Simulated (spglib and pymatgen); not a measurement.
Total pair distribution g(r) of the ideal crystal, all pairs weighted alike, broadened by a Gaussian of σ = 0.08 Å:

(r (Å), g(r)): (2.5, 0.00); (2.6, 0.07); (2.7, 1.12); (2.8, 4.06); (2.9, 3.13); (3.0, 0.51); (3.1, 0.02); (3.2, 0.03); (3.3, 0.56); (3.4, 2.50); (3.5, 2.41); (3.6, 0.52); (3.7, 0.35); (3.8, 1.12); (3.9, 0.83); (4.0, 0.44); (4.1, 2.40); (4.2, 3.96); (4.3, 1.40); (4.4, 0.13); (4.5, 0.45); (4.6, 1.56); (4.7, 1.13); (4.8, 0.18); (4.9, 0.23); (5.0, 1.11); (5.1, 1.18); (5.2, 0.30); (5.3, 0.53); (5.4, 1.85); (5.5, 1.68); (5.6, 0.74); (5.7, 0.55); (5.8, 0.16); (5.9, 0.01); (6.0, 0.01)

Task: Pick the candidate that matches the pair distribution.
A) Ba6Tl2NCl, Fm-3m (No. 225), a = b = c = 11.7284 Å, α = β = γ = 90.00°
B) Ca6Br2N3Cl, P-3m1 (No. 164), a = b = 3.7008 Å, c = 20.5145 Å, α = β = 90.00°, γ = 120.00°
C) Ba6Br2N3Cl, C2/m (No. 12), a = 21.7493 Å, b = 4.1856 Å, c = 8.2649 Å, α = γ = 90.00°, β = 107.01°

Result: C, Ba6Br2N3Cl, C2/m (No. 12), a = 21.7493 Å, b = 4.1856 Å, c = 8.2649 Å, α = γ = 90.00°, β = 107.01°

Other candidates: Ca6Br2N3Cl, DFT-relaxed, Materials Project mp-1227023; Ba6Tl2NCl, DFT-relaxed, Materials Project mp-989542.

The structure is the DFT-relaxed one (GGA, GGA+U or r2SCAN) of Materials Project entry mp-1227985. By spglib and pymatgen, symprec 0.01 Å.
